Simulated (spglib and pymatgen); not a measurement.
This cell was written in a non-standard basis with a shifted origin.

```
CELL_PARAMETERS angstrom
      3.40505    -5.89772     0.00000
      3.40505     5.89772    18.55582
     -6.81010     0.00000     0.00000
ATOMIC_POSITIONS crystal
  S  0.82935 0.73644 0.68706
  S  0.20870 0.40765 0.72698
  S  0.97128 0.90765 0.48956
  S  0.33999 0.90765 0.22698
  S  0.69652 0.56452 0.21480
  S  0.79720 0.06452 0.31548
  S  0.00821 0.23644 0.18706
  S  0.99686 0.56452 0.81548
  S  0.66878 0.23644 0.52649
  S  0.19652 0.06452 0.01514
  S  0.32935 0.23644 0.84763
  S  0.16878 0.73644 0.34763
  S  0.29720 0.56452 0.51514
  S  0.83999 0.40765 0.98956
  S  0.70870 0.90765 0.85827
  S  0.47128 0.40765 0.35827
  S  0.49686 0.06452 0.71480
  S  0.50821 0.73644 0.02649
  Tm 0.10225 0.66991 0.62053
  Tm 0.39993 0.96759 0.91821
  Tm 0.40371 0.30471 0.58866
  Tm 0.10251 0.00351 0.28746
  Tm 0.57038 0.80471 0.42200
  Tm 0.89993 0.46759 0.41821
  Tm 0.60225 0.16991 0.12053
  Tm 0.07038 0.30471 0.92200
  Tm 0.60251 0.50351 0.78746
  Tm 0.26918 0.50351 0.12080
  Tm 0.90371 0.80471 0.08866
  Tm 0.76918 0.00351 0.62080
```

What is the symmetry of this crystal? Give space group, standard cell and sites.

Hexagonal, point group 6mm, Pearson symbol hP30; the primitive cell holds 30 atoms. Sites, in one of the equivalent choices of origin:

Space group P6₃cm (No. 185); a = 6.810 Å, b = 6.810 Å, c = 18.556 Å, α = 90.00°, β = 90.00°, γ = 120.00°

```csv
atom,site,symmetry,x,y,z
Tm,2a,3.m,0.0000,0.0000,0.4551
Tm,2a,3.m,0.0000,0.0000,0.1575
Tm,4b,3..,0.3333,0.6667,0.4911
Tm,4b,3..,0.3333,0.6667,0.2923
S,6c,..m,0.3687,0.3687,0.3952
S,6c,..m,0.3003,0.3003,0.0521
S,6c,..m,0.3394,0.3394,0.7240
```

The structure is the DFT-relaxed one (GGA, GGA+U or r2SCAN) of Materials Project entry mp-1193566. By spglib and pymatgen, symprec 0.01 Å.
